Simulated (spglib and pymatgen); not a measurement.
Consider the following.

```
CELL_PARAMETERS angstrom
      4.24280    -3.78056     0.00000
      4.24280     3.78056     0.00000
     -2.13281     0.00000     7.27158
ATOMIC_POSITIONS crystal
  Pr 0.32685 0.32685 0.26635
  Pr 0.67315 0.67315 0.73365
  Pr 0.80367 0.80367 0.25865
  Pr 0.19633 0.19633 0.74135
  Cd 0.22642 0.77358 0.00000
  Cd 0.77358 0.22642 0.00000
  Cu 0.13367 0.66223 0.59320
  Cu 0.86633 0.33777 0.40680
  Cu 0.33777 0.86633 0.40680
  Cu 0.66223 0.13367 0.59320
```

**Question.** What is the symmetry of this crystal? Give space group, standard cell and sites.

**Answer.** Monoclinic, point group 2/m, Pearson symbol mS20; the primitive cell holds 10 atoms. Sites, in one of the equivalent choices of origin:

Space group C2/m (No. 12); a = 8.4856 Å, b = 7.5611 Å, c = 7.5779 Å, α = 90.00°, β = 106.35°, γ = 90.00°

```
atom  site  symmetry       x       y       z
----  ----  --------  ------  ------  ------
Pr      4i         m  0.3268  0.0000  0.2663
Pr      4i         m  0.1963  0.0000  0.7413
Cd      4g         2  0.0000  0.2264  0.0000
Cu      8j         1  0.1020  0.2357  0.4068
```

Structure: Materials Project mp-861595, relaxed with DFT. (spglib and pymatgen; tolerance 0.01 Å.)
